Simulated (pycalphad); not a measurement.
Source of the numbers: pycalphad with the COST 507 light-alloy database (1999); pressure 1 atm. No gas phase is included, though pure Zn would boil below 1450 K. The data set is of 1999 and partly superseded. Diffusion is slow at the low end, where real alloys seldom reach equilibrium.

Molar enthalpy of Zn-77.5Cu (at.%) in equilibrium (SER reference):

```
T (K)  H (kJ/mol)        phases
-----  ----------  ------------
1450        38.39        liquid
1400        36.82        liquid
1350        35.25        liquid
1300        33.69        liquid
1250        27.19  liquid + fcc
1200        19.03           fcc
1150        17.55           fcc
1100        16.07           fcc
1050        14.60           fcc
1000        13.14           fcc
950         11.68           fcc
900         10.24           fcc
850          8.80           fcc
800          7.37           fcc
750          5.96           fcc
700          4.56           fcc
650          3.17           fcc
600          1.81           fcc
550          0.46           fcc
500         -0.87           fcc
450         -2.18           fcc
400         -3.47           fcc
350         -4.74           fcc
```

Cooling from 1300 K to 1200 K, across the freezing range, releases 14.7 kJ/mol, or 229 J/g. The slope is 31 J/(mol K) in the liquid and 30 J/(mol K) just below the solidus, where it includes any heat of precipitation. Liquidus 1260 K, solidus 1235 K. Changes were sought between steps of 50 K, so a narrower field can be missed.
